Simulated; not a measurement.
Species: H7AlSi2, SMILES `[AlH]([SiH3])[SiH3]` (charge 0, multiplicity 1), formula H₇AlSi₂.

Question: How many basis functions does frozen-core CCSD(T)/cc-pVTZ // PBE-D3(BJ)/def2-TZVP run with an electronic-structure code use, how many core orbitals are frozen, and how many electrons are correlated?

Answer: 200 basis functions and 15 frozen orbitals, which leaves 18 correlated electrons. Core time is of the order of minutes.
